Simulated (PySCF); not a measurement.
B3LYP has the VWN-RPA correlation part, as in Gaussian. 

All values below come from B3LYP-D3(BJ)/def2-TZVP run with PySCF.

```python
import json, numpy as np
from pyscf import gto, dft
from fastk import lowrank_exchange
atoms = """
O      1.485606    -1.509093    -1.775758
C      1.123642    -0.941340    -0.830589
C      0.692493    -0.309368     0.233937
C     -0.751459     0.090062     0.397757
O     -0.941857     1.499929     0.397423
H      1.419704    -0.049396     0.991532
H     -1.359812    -0.392381    -0.374622
H     -1.120714    -0.244695     1.367320
H     -0.547603     1.856283    -0.407004
"""
def scf(charge, spin, dm0=None):
    mol = gto.M(atom=atoms, basis='def2-tzvp', ecp={}, charge=charge, spin=spin, verbose=4, max_memory=3780)
    mf = dft.KS(mol, xc='b3lyp').density_fit(auxbasis="def2-universal-jkfit")
    mf.disp = 'd3bj'
    mf.grids.level = 3
    mf.conv_tol = 1e-8
    mf.max_cycle = 60
    mf.kernel(dm0)
    if not mf.converged:
        mf = mf.newton().run(mf.mo_coeff, mf.mo_occ).undo_soscf()
    return mf
mf = scf(0, 0)
lowrank_exchange(mf)  # same exchange matrices as the stock routine, built faster for response steps
e, occ = np.ravel(mf.mo_energy), np.ravel(mf.mo_occ)
ev = 27.211386245988
occupied, empty = np.sort(e[occ > 0]) * ev, np.sort(e[occ == 0]) * ev
print("highest occupied levels (eV):", np.round(occupied[-6:], 3))
print("lowest empty levels (eV):", np.round(empty[:6], 3))
res = dict(converged=bool(mf.converged), energy=mf.e_tot, dispersion=float(mf.get_dispersion()) if mf.do_disp() else 0.0, nlc=bool(mf.do_nlc()), nao=mf.mol.nao, cycles=mf.cycles,
           occupied=occupied[-8:].tolist(), empty=empty[:8].tolist(), dipole=mf.dip_moment().tolist(), s2=float(mf.spin_square()[0]),
           mulliken=mf.mulliken_pop(verbose=3)[1].tolist(), meta_lowdin=mf.mulliken_meta(verbose=3)[1].tolist())
mf.grids = dft.gen_grid.Grids(mf.mol).set(level=1).build()  # coarser grid for the response steps
for singlet, n in ((True, 6), (False, 3)):
    td = mf.TDA(); td.singlet = singlet; td.nstates = n; td.conv_tol = 1e-4; td.kernel(); td.analyze(verbose=3)
    res["singlets" if singlet else "triplets"] = dict(e=(td.e * ev).tolist(), converged=np.ravel(td.converged).tolist(), f=td.oscillator_strength().tolist() if singlet else None)
dm = mf.make_rdm1()
res["vertical"] = []
for charge, spin in [(1, 1)]:
    ion = scf(charge, spin, np.array([dm / 2, dm / 2]) if dm.ndim == 2 else dm.sum(0))
    res["vertical"].append(dict(charge=charge, spin=spin, energy=ion.e_tot, converged=bool(ion.converged), s2=float(ion.spin_square()[0]), homo=float(np.ravel(ion.mo_energy)[np.ravel(ion.mo_occ) > 0].max() * ev)))
json.dump(res, open("result.json", "w"))
```

Output (fastk is a local helper that only speeds up exchange builds; the second block of atomic charges is the meta-Löwdin one):

```
nuclear repulsion = 154.191755152753
number of shells = 71
number of NR pGTOs = 262
number of NR cGTOs = 179
basis = def2-tzvp
ecp = {}

******** <class 'pyscf.df.df_jk.DFRKS'> ********
method = DFRKS
initial guess = minao
damping factor = 0
level_shift factor = 0
DIIS = <class 'pyscf.scf.diis.CDIIS'>
diis_start_cycle = 1
diis_space = 8
diis_damp = 0
SCF conv_tol = 1e-08
SCF conv_tol_grad = None
SCF max_cycles = 60
direct_scf = False
XC library pyscf.dft.libxc version 7.1.2
    S. Lehtola, C. Steigemann, M. J. T. Oliveira, and M. A. L. Marques,  SoftwareX 7, 1–5 (2018)
XC functionals = b3lyp
    P. J. Stephens, F. J. Devlin, C. F. Chabalowski, and M. J. Frisch,  J. Phys. Chem. 98, 11623 (1994)
radial grids:
    Treutler-Ahlrichs [JCP 102, 346 (1995); DOI:10.1063/1.469408] (M4) radial grids

becke partition: Becke, JCP 88, 2547 (1988); DOI:10.1063/1.454033
grids dens level: 3
symmetrized grids: False
small_rho_cutoff = 0
Initial guess from minao.
tot grids = 109752
******** <class 'pyscf.df.df.DF'> ********
auxbasis = def2-universal-jkfit
Calc dispersion correction with DFTD3.
Parameters: xc=b3lyp, version=d3bj, atm=False
init E= -267.891299824631
  HOMO = -0.274539835692863  LUMO = -0.0984255508609166  gap/eV = 4.79231
cycle= 1 E= -267.092127800176  delta_E= 0.799  |g|= 0.949  |ddm|= 2.47
  HOMO = -0.147115432834571  LUMO = -0.033161330979727  gap/eV = 3.10085
cycle= 2 E= -266.613775984466  delta_E= 0.478  |g|= 1.88  |ddm|= 2.22
  HOMO = -0.23193404052618  LUMO = -0.0463214814287802  gap/eV = 5.05077
cycle= 3 E= -267.235942137163  delta_E= -0.622  |g|= 0.286  |ddm|= 1.63
  HOMO = -0.253737662618207  LUMO = -0.048436185094701  gap/eV = 5.58654
cycle= 4 E= -267.251465257494  delta_E= -0.0155  |g|= 0.115  |ddm|= 0.259
  HOMO = -0.25642245188936  LUMO = -0.05679852753563  gap/eV = 5.43204
cycle= 5 E= -267.254017885252  delta_E= -0.00255  |g|= 0.0271  |ddm|= 0.0987
  HOMO = -0.252355709061518  LUMO = -0.0518705676376356  gap/eV = 5.45548
cycle= 6 E= -267.254187477748  delta_E= -0.00017  |g|= 0.00526  |ddm|= 0.0269
  HOMO = -0.252719022274714  LUMO = -0.0519070992888615  gap/eV = 5.46437
cycle= 7 E= -267.254191910041  delta_E= -4.43e-06  |g|= 0.00199  |ddm|= 0.00464
  HOMO = -0.252775231362524  LUMO = -0.0520949284125471  gap/eV = 5.46079
cycle= 8 E= -267.254192788331  delta_E= -8.78e-07  |g|= 0.000537  |ddm|= 0.00175
  HOMO = -0.252770957576061  LUMO = -0.0520612693005447  gap/eV = 5.46159
cycle= 9 E= -267.254192845867  delta_E= -5.75e-08  |g|= 0.00018  |ddm|= 0.000488
  HOMO = -0.252769479120143  LUMO = -0.0520569371800654  gap/eV = 5.46167
cycle= 10 E= -267.25419285269  delta_E= -6.82e-09  |g|= 4.66e-05  |ddm|= 0.000145
  HOMO = -0.252775309693885  LUMO = -0.0520566858078801  gap/eV = 5.46183
Extra cycle  E= -267.254192851691  delta_E= 9.99e-10  |g|= 8.17e-05  |ddm|= 0.000102
converged SCF energy = -267.254192851691
highest occupied levels (eV): [-12.712 -12.082 -11.355  -9.723  -8.12   -6.878]
lowest empty levels (eV): [-1.417  0.607  1.067  1.685  1.965  2.288]
Calc dispersion correction with DFTD3.
Parameters: xc=b3lyp, version=d3bj, atm=False
Dipole moment(X, Y, Z, Debye):  0.29001, -0.07097,  0.08727
 ** Mulliken atomic charges  **
charge of    0O =     -0.14445
charge of    1C =      0.24972
charge of    2C =     -0.32901
charge of    3C =      0.01562
charge of    4O =     -0.43988
charge of    5H =      0.15306
charge of    6H =      0.09532
charge of    7H =      0.10688
charge of    8H =      0.29274
 ** Mulliken atomic charges  **
charge of    0O =     -0.28188
charge of    1C =      0.42524
charge of    2C =     -0.35690
charge of    3C =      0.03223
charge of    4O =     -0.53974
charge of    5H =      0.16015
charge of    6H =      0.09996
charge of    7H =      0.12869
charge of    8H =      0.33225
tot grids = 35792

******** <class 'pyscf.tdscf.rks.TDA'> for <class 'pyscf.df.df_jk.DFRKS'> ********
nstates = 6 singlet
deg_eia_thresh = 1.000e-03
wfnsym = None
conv_tol = 0.0001
eigh lindep = 1e-12
eigh level_shift = 0
eigh max_cycle = 100

Excitation energies (eV)
[3.78938798 5.73560946 6.55131846 7.10424638 7.43277367 7.5355719 ]

** Singlet excitation energies and oscillator strengths **
Excited State   1:      3.78939 eV    327.19 nm  f=0.0000
Excited State   2:      5.73561 eV    216.17 nm  f=0.0020
Excited State   3:      6.55132 eV    189.25 nm  f=0.0609
Excited State   4:      7.10425 eV    174.52 nm  f=0.0197
Excited State   5:      7.43277 eV    166.81 nm  f=0.0197
Excited State   6:      7.53557 eV    164.53 nm  f=0.0275

******** <class 'pyscf.tdscf.rks.TDA'> for <class 'pyscf.df.df_jk.DFRKS'> ********
nstates = 3 triplet
deg_eia_thresh = 1.000e-03
wfnsym = None
conv_tol = 0.0001
eigh lindep = 1e-12
eigh level_shift = 0
eigh max_cycle = 100

Excitation energies (eV)
[3.42323916 5.37301899 5.60658139]

** Triplet excitation energies and oscillator strengths **
Excited State   1:      3.42324 eV    362.18 nm  f=0.0000
Excited State   2:      5.37302 eV    230.75 nm  f=0.0000
Excited State   3:      5.60658 eV    221.14 nm  f=0.0000

nuclear repulsion = 154.191755152753
number of shells = 71
number of NR pGTOs = 262
number of NR cGTOs = 179
basis = def2-tzvp
ecp = {}

******** <class 'pyscf.df.df_jk.DFUKS'> ********
method = DFUKS
initial guess = minao
damping factor = 0
level_shift factor = 0
DIIS = <class 'pyscf.scf.diis.CDIIS'>
diis_start_cycle = 1
diis_space = 8
diis_damp = 0
SCF conv_tol = 1e-08
SCF conv_tol_grad = None
SCF max_cycles = 60
direct_scf = False
number electrons alpha = 19  beta = 18
XC library pyscf.dft.libxc version 7.1.2
    S. Lehtola, C. Steigemann, M. J. T. Oliveira, and M. A. L. Marques,  SoftwareX 7, 1–5 (2018)
XC functionals = b3lyp
    P. J. Stephens, F. J. Devlin, C. F. Chabalowski, and M. J. Frisch,  J. Phys. Chem. 98, 11623 (1994)
radial grids:
    Treutler-Ahlrichs [JCP 102, 346 (1995); DOI:10.1063/1.469408] (M4) radial grids

becke partition: Becke, JCP 88, 2547 (1988); DOI:10.1063/1.454033
grids dens level: 3
symmetrized grids: False
small_rho_cutoff = 0
tot grids = 109752
******** <class 'pyscf.df.df.DF'> ********
auxbasis = def2-universal-jkfit
Calc dispersion correction with DFTD3.
Parameters: xc=b3lyp, version=d3bj, atm=False
init E= -267.254192851691
  alpha nocc = 19  HOMO = -0.252768567018776  LUMO = -0.0520610814343065
  beta  nocc = 18  HOMO = -0.298403225957596  LUMO = -0.252768567018776

WARN: HOMO -0.252768567018776 >= LUMO -0.252768567018776

cycle= 1 E= -266.86596711496  delta_E= 0.388  |g|= 0.258  |ddm|= 0.502
  alpha nocc = 19  HOMO = -0.533108706325226  LUMO = -0.383328615677964
  beta  nocc = 18  HOMO = -0.547722741035706  LUMO = -0.507708790780111
  HOMO = -0.533108706325  LUMO = -0.50770879078  gap/eV = 0.69117
cycle= 2 E= -266.775331917691  delta_E= 0.0906  |g|= 0.497  |ddm|= 0.721
  alpha nocc = 19  HOMO = -0.557705993466385  LUMO = -0.318518927474855
  beta  nocc = 18  HOMO = -0.557412616583445  LUMO = -0.466148470135721
  HOMO = -0.557412616583  LUMO = -0.466148470136  gap/eV = 2.48342
cycle= 3 E= -266.883960544081  delta_E= -0.109  |g|= 0.255  |ddm|= 0.515
  alpha nocc = 19  HOMO = -0.537846408538922  LUMO = -0.311629446143307
  beta  nocc = 18  HOMO = -0.515587055622813  LUMO = -0.447705942204642
  HOMO = -0.515587055623  LUMO = -0.447705942205  gap/eV = 1.84714
cycle= 4 E= -266.908213473761  delta_E= -0.0243  |g|= 0.0283  |ddm|= 0.148
  alpha nocc = 19  HOMO = -0.531201701816443  LUMO = -0.307433015428884
  beta  nocc = 18  HOMO = -0.513180695664651  LUMO = -0.439446754225258
  HOMO = -0.513180695665  LUMO = -0.439446754225  gap/eV = 2.00640
cycle= 5 E= -266.908384342825  delta_E= -0.000171  |g|= 0.0281  |ddm|= 0.0327
  alpha nocc = 19  HOMO = -0.529531927159482  LUMO = -0.308784958243788
  beta  nocc = 18  HOMO = -0.512593358193087  LUMO = -0.437849948363699
  HOMO = -0.512593358193  LUMO = -0.437849948364  gap/eV = 2.03387
cycle= 6 E= -266.908636128749  delta_E= -0.000252  |g|= 0.0128  |ddm|= 0.0192
  alpha nocc = 19  HOMO = -0.530144920462224  LUMO = -0.309450164786295
  beta  nocc = 18  HOMO = -0.513586864470945  LUMO = -0.437686929140398
  HOMO = -0.513586864471  LUMO = -0.43768692914  gap/eV = 2.06534
cycle= 7 E= -266.908706594655  delta_E= -7.05e-05  |g|= 0.00439  |ddm|= 0.009
  alpha nocc = 19  HOMO = -0.5299328305613  LUMO = -0.309582654734456
  beta  nocc = 18  HOMO = -0.513865848306089  LUMO = -0.437530048609528
  HOMO = -0.513865848306  LUMO = -0.43753004861  gap/eV = 2.07720
cycle= 8 E= -266.908719519036  delta_E= -1.29e-05  |g|= 0.00272  |ddm|= 0.00536
  alpha nocc = 19  HOMO = -0.529355527925478  LUMO = -0.309953020829884
  beta  nocc = 18  HOMO = -0.513689821562355  LUMO = -0.437583484258436
  HOMO = -0.513689821562  LUMO = -0.437583484258  gap/eV = 2.07096
cycle= 9 E= -266.908724203168  delta_E= -4.68e-06  |g|= 0.00122  |ddm|= 0.00311
  alpha nocc = 19  HOMO = -0.528969567401411  LUMO = -0.310178865217736
  beta  nocc = 18  HOMO = -0.513586406136437  LUMO = -0.437595622590397
  HOMO = -0.513586406136  LUMO = -0.43759562259  gap/eV = 2.06781
cycle= 10 E= -266.908725259424  delta_E= -1.06e-06  |g|= 0.000577  |ddm|= 0.00165
  alpha nocc = 19  HOMO = -0.528796170933092  LUMO = -0.310214871776026
  beta  nocc = 18  HOMO = -0.513616642193028  LUMO = -0.437612148848782
  HOMO = -0.513616642193  LUMO = -0.437612148849  gap/eV = 2.06819
cycle= 11 E= -266.908725546244  delta_E= -2.87e-07  |g|= 0.000218  |ddm|= 0.00114
  alpha nocc = 19  HOMO = -0.528736328342841  LUMO = -0.310238105446448
  beta  nocc = 18  HOMO = -0.513600535645459  LUMO = -0.437613814766323
  HOMO = -0.513600535645  LUMO = -0.437613814766  gap/eV = 2.06770
cycle= 12 E= -266.908725576591  delta_E= -3.03e-08  |g|= 0.000144  |ddm|= 0.000333
  alpha nocc = 19  HOMO = -0.528681764175086  LUMO = -0.310264134404402
  beta  nocc = 18  HOMO = -0.513590745311401  LUMO = -0.437622769086627
  HOMO = -0.513590745311  LUMO = -0.437622769087  gap/eV = 2.06719
cycle= 13 E= -266.908725589964  delta_E= -1.34e-08  |g|= 3.24e-05  |ddm|= 0.000251
  alpha nocc = 19  HOMO = -0.5286636981232  LUMO = -0.310265132211185
  beta  nocc = 18  HOMO = -0.513583127541189  LUMO = -0.437619621587537
  HOMO = -0.513583127541  LUMO = -0.437619621588  gap/eV = 2.06707
cycle= 14 E= -266.908725590986  delta_E= -1.02e-09  |g|= 1.17e-05  |ddm|= 7.3e-05
  alpha nocc = 19  HOMO = -0.528666222487587  LUMO = -0.310269348877902
  beta  nocc = 18  HOMO = -0.513586416358994  LUMO = -0.437622584695834
  HOMO = -0.513586416359  LUMO = -0.437622584696  gap/eV = 2.06708
Extra cycle  E= -266.908725591083  delta_E= -9.69e-11  |g|= 1.16e-05  |ddm|= 1.85e-05
converged SCF energy = -266.908725591083  <S^2> = 0.75730351  2S+1 = 2.0072902
```

Cost: about 2.6 core-minutes (a rough figure).
